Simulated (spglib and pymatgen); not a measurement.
Simulated powder pattern, Fe Kα, λ = 1.93735 Å (kinematic, ideal powder, no thermal factors, no anomalous dispersion; the 14 strongest lines at most, above 1 %, up to 2θ = 90°):

```tsv
2θ (°)	I/Imax (%)
16.76	28
22.56	28
34.12	33
44.53	20
45.39	36
45.89	100
46.06	23
51.86	23
51.88	79
53.26	24
57.12	56
57.29	60
58.41	18
69.79	23
```

**Question.** Which structure gives this pattern?
A. NdScGe, I4/mmm (No. 139), a = b = 4.3182 Å, c = 16.0040 Å, α = β = γ = 90.00°
B. PrScGe, I4/mmm (No. 139), a = b = 4.3378 Å, c = 16.1194 Å, α = β = γ = 90.00°
C. Sc(CoSi)2, I4/mmm (No. 139), a = b = 3.7492 Å, c = 9.5391 Å, α = β = γ = 90.00°
D. Sc3Co2Ge3, Cmcm (No. 63), a = 4.0415 Å, b = 9.9036 Å, c = 13.2911 Å, α = β = γ = 90.00°

**Answer.** D, Sc3Co2Ge3, Cmcm (No. 63), a = 4.0415 Å, b = 9.9036 Å, c = 13.2911 Å, α = β = γ = 90.00°

Other candidates: Sc(CoSi)2, DFT-relaxed, Materials Project mp-4131; PrScGe, DFT-relaxed, Materials Project mp-4738; NdScGe, DFT-relaxed, Materials Project mp-4854.

Coordinates from mp-31191 of the Materials Project (computed, not measured). Analysis: spglib and pymatgen, 0.01 Å.
